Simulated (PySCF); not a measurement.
Gas-phase reaction: 3 Zn + 3 C4H10 (n-butane) → 3 ZnH2 + 4 C3H6 (propylene)

Method: PySCF energies plus ideal-gas RRHO corrections (1 bar). S°(298 K) at PBE0/def2-TZVP differs from the NASA 1993 table for C4H10 (n-butane) (-9 J/mol/K); whether the harmonic model or the table's entry is off was not settled. † marks an energy on the PBE0/def2-TZVP geometry and frequencies; other levels use their own. All species are closed-shell singlets. Zn: all electrons, no relativistic terms. ZnH2: computed as isolated molecules; such fragments, hydroxides, amides, oligomers or adducts are transient or little studied in the gas. The harmonic model lacks anharmonicity and excited electronic states, which grow with temperature; levels with a mode under 35 cm⁻¹ are left out. Internal rotation in C4H10 (n-butane), C3H6 (propylene) is treated as a harmonic vibration of one conformer, which makes the entropy rough.

ΔH° and ΔS° at 298 K: M06-2X/def2-TZVP† 572 kJ, 276 J/K; PBE/def2-TZVP† 505 kJ, 276 J/K; PBE0/def2-SVP† 553 kJ, 276 J/K; PBE0/def2-TZVP 538 kJ, 276 J/K; r2SCAN/def2-TZVP† 469 kJ, 276 J/K; LDA/def2-TZVP† 547 kJ, 276 J/K.

With the heat capacities included, give log10 K (1 bar) at 500, 800, 1000, 1600, 2000 K from M06-2X/def2-TZVP†, PBE/def2-TZVP†, PBE0/def2-SVP†, PBE0/def2-TZVP, r2SCAN/def2-TZVP†, LDA/def2-TZVP†.


```json
[
 {"T (K)": "500", "M06-2X/def2-TZVP†": "-45.2", "PBE/def2-TZVP†": "-38.2", "PBE0/def2-SVP†": "-43.2", "PBE0/def2-TZVP": "-41.6", "r2SCAN/def2-TZVP†": "-34.4", "LDA/def2-TZVP†": "-42.6"},
 {"T (K)": "800", "M06-2X/def2-TZVP†": "-22.5", "PBE/def2-TZVP†": "-18.1", "PBE0/def2-SVP†": "-21.3", "PBE0/def2-TZVP": "-20.3", "r2SCAN/def2-TZVP†": "-15.8", "LDA/def2-TZVP†": "-20.9"},
 {"T (K)": "1000", "M06-2X/def2-TZVP†": "-14.9", "PBE/def2-TZVP†": "-11.4", "PBE0/def2-SVP†": "-13.9", "PBE0/def2-TZVP": "-13.1", "r2SCAN/def2-TZVP†": "-9.6", "LDA/def2-TZVP†": "-13.6"},
 {"T (K)": "1600", "M06-2X/def2-TZVP†": "-3.6", "PBE/def2-TZVP†": "-1.4", "PBE0/def2-SVP†": "-3.0", "PBE0/def2-TZVP": "-2.5", "r2SCAN/def2-TZVP†": "-0.3", "LDA/def2-TZVP†": "-2.8"},
 {"T (K)": "2000", "M06-2X/def2-TZVP†": "0.1", "PBE/def2-TZVP†": "1.8", "PBE0/def2-SVP†": "0.6", "PBE0/def2-TZVP": "1.0", "r2SCAN/def2-TZVP†": "2.8", "LDA/def2-TZVP†": "0.7"}
]
```
